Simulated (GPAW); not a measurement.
A computed N K-edge spectrum of one site in a crystal of N, Ti and Zr, with its zero at a photon energy of about 393.9 eV (raw 401.6 eV, less 7.8 eV of added terms; LDA puts this hole about 4 eV below PBE, itself good to a few eV). Method: GPAW, LDA, excited-electron core hole (neutral cell) in a small cell, dipole transitions, broadening that rises with energy.

Energy from the lowest empty level; intensity scaled to a mean of 1 over the first 20 eV:

```csv
E (eV),intensity
-2.0,0.00
-1.5,0.00
-1.0,0.01
-0.5,0.12
0.0,0.67
0.5,1.24
1.0,1.53
1.5,1.99
2.0,2.01
2.5,1.54
3.0,1.42
3.5,1.44
4.0,1.50
4.5,1.19
5.0,0.77
5.5,0.48
6.0,0.64
6.5,0.92
7.0,1.15
7.5,1.21
8.0,1.06
8.5,0.91
9.0,0.90
9.5,1.00
10.0,1.13
10.5,1.26
11.0,1.41
11.5,1.55
12.0,1.60
12.5,1.48
13.0,1.21
13.5,0.88
14.0,0.62
14.5,0.47
15.0,0.41
15.5,0.42
16.0,0.48
16.5,0.54
17.0,0.58
17.5,0.58
18.0,0.54
18.5,0.48
19.0,0.42
19.5,0.38
20.0,0.35
20.5,0.33
21.0,0.32
21.5,0.31
22.0,0.31
22.5,0.32
23.0,0.34
23.5,0.37
24.0,0.42
24.5,0.50
25.0,0.59
25.5,0.70
26.0,0.81
26.5,0.91
27.0,1.00
27.5,1.07
28.0,1.12
28.5,1.17
29.0,1.22
29.5,1.26
```

Q: What surroundings does the absorber have?

A K edge sees empty p states; the first features are N p mixed into the empty d states of the Ti and Zr neighbours, and the broad ones above probably into the cations' higher empty bands. It is atom 2 of rock-salt (TiN)1-x(ZrN)x, x = 0.125, with 1 Ti at 2.09 Å, 4 Ti at 2.14 Å and 1 Zr at 2.19 Å (distorted octahedral). Its main maxima below 24 eV lie at 1.8 eV (2.13), 3.8 eV (1.52), 7.4 eV (1.21), 11.9 eV (1.60) and 17.3 eV (0.59). A near-edge spectrum doesn't fix the structure by itself; it is matched against candidates. The holes are only 6.1 Å apart, so the shape is probably not converged with cell size; no larger cell was run here.

Measured cost of this study's runs, whether or not they are used above (GPAW, LDA, ZrTi7N8, 16 atoms, cutoff 500 eV), all on 4 MPI ranks of Arm Neoverse V1, shared host:

| run | k-mesh | spectrum's k-mesh | empty bands | core hole | wall time |
| --- | --- | --- | --- | --- | --- |
| SCF | 5×5×5 | – | – | – | 4.8 min |
| core-level spectrum | 4×4×4 | 6×6×6 | 122 | XCH | 9.8 min |

[Banner, clock and machine lines of the logs are left out without a mark of their own.]

[Logs are printed without paths, hosts, clocks, repeated set-up lines and the standing remarks that a program may print on its own settings, such as how far it seeks lower states.]

[Hosts, paths, dates, database ids (printed as entryN), source tags and the programs' standing remarks are cut or masked in the printed files.]

[Lists of maxima count a maximum above −3 eV only where it reaches 4 % of the highest in the window and stands out from its surroundings by 2 % of it (1.5 % where it reaches 55 %); shoulders and weaker maxima are passed over, and of the rest the first, up to two pre-edge ones and the few strongest are named.]
